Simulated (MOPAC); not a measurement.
MOPAC input (AM1):

```
AM1 PRECISE GNORM=0.05 LET XYZ CHARGE=1 GEO-OK AUX(PRECISION=9) THREADS=1
F3Si

F     1.52215281 1   -0.02449207 1    0.02666782 1
Si    0.00000000 1    0.00000000 1    0.00000000 1
F    -0.73994970 1    1.33066329 1   -0.00835788 1
F    -0.78220311 1   -1.30617122 1   -0.01830993 1
```

Task: What heat of formation does the run end on?

Result: -78.13 kcal/mol.
